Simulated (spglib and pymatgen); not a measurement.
Simulated powder pattern, Cu Kα1, λ = 1.54056 Å (kinematic, ideal powder, no thermal factors, no anomalous dispersion; the 14 strongest lines at most, above 1 %, up to 2θ = 90°):

```csv
2θ (°),I/Imax (%)
15.88,17
22.43,27
27.61,19
39.38,92
39.50,100
42.71,9.0
45.79,4.2
54.49,5.5
57.00,34
71.41,16
71.48,35
71.72,15
84.73,10
85.03,9.7
```

**Question.** Which structure gives this pattern?
A. InBi, F-43m (No. 216), a = b = c = 6.7671 Å, α = β = γ = 90.00°
B. InSb, F-43m (No. 216), a = b = c = 6.6332 Å, α = β = γ = 90.00°
C. K2Pt, Fm-3m (No. 225), a = b = c = 7.5629 Å, α = β = γ = 90.00°
D. In3Pt2, P-3m1 (No. 164), a = b = 4.5723 Å, c = 5.5764 Å, α = β = 90.00°, γ = 120.00°

**Answer.** D, In3Pt2, P-3m1 (No. 164), a = b = 4.5723 Å, c = 5.5764 Å, α = β = 90.00°, γ = 120.00°

Other candidates: InSb, DFT-relaxed, Materials Project mp-20012; K2Pt, DFT-relaxed, Materials Project mp-1062676; InBi, DFT-relaxed, Materials Project mp-1001833.

Structure: Materials Project mp-1069815, relaxed with DFT. Analysis: spglib and pymatgen, 0.01 Å.
